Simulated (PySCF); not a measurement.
Gas-phase reaction: Si2O2 + 2 SiF4 + O2 → 4 SiOF2

Computed with PySCF and rigid-rotor harmonic-oscillator thermochemistry at 1 bar. † marks an energy on the PBE0/def2-TZVP geometry and frequencies; other levels use their own. MP2 freezes the core. 6-31G* has spherical d functions here. Open shells (unrestricted): O2 (multiplicity 3); the rest are closed-shell singlets. B3LYP is the form with VWN-RPA correlation. Si2O2, SiOF2: computed as isolated molecules; such fragments, hydroxides, amides, oligomers or adducts are transient or little studied in the gas. MP2 isn't extrapolated to the basis-set limit; its ΔH°(298 K) is 62.3 kJ in def2-SVP and -21.9 kJ in def2-TZVPP. The harmonic model lacks anharmonicity and excited electronic states, which grow with temperature; levels with a mode under 35 cm⁻¹ are left out.

ΔH° and ΔS° at 298 K: B3LYP/6-31G* 117 kJ, 65 J/K; HF/def2-TZVP† 199 kJ, 65 J/K; MP2/def2-SVP† 62 kJ, 65 J/K; MP2/def2-TZVPP† -22 kJ, 65 J/K; PBE/def2-SVP 91 kJ, 65 J/K; PBE0/def2-SVP† 147 kJ, 65 J/K.

**Question.** With the heat capacities included, give log10 K (1 bar) at 1200, 1600, 1800, 2000, 2500 K from B3LYP/6-31G*, HF/def2-TZVP†, MP2/def2-SVP†, MP2/def2-TZVPP†, PBE/def2-SVP, PBE0/def2-SVP†.

**Answer.** 
```csv
T (K),B3LYP/6-31G*,HF/def2-TZVP†,MP2/def2-SVP†,MP2/def2-TZVPP†,PBE/def2-SVP,PBE0/def2-SVP†
1200,-1.9,-5.4,0.5,4.2,-0.8,-3.2
1600,-0.7,-3.3,1.1,3.9,0.2,-1.7
1800,-0.3,-2.6,1.3,3.8,0.5,-1.2
2000,0.0,-2.1,1.5,3.7,0.7,-0.8
2500,0.6,-1.1,1.7,3.5,1.1,0.0
```
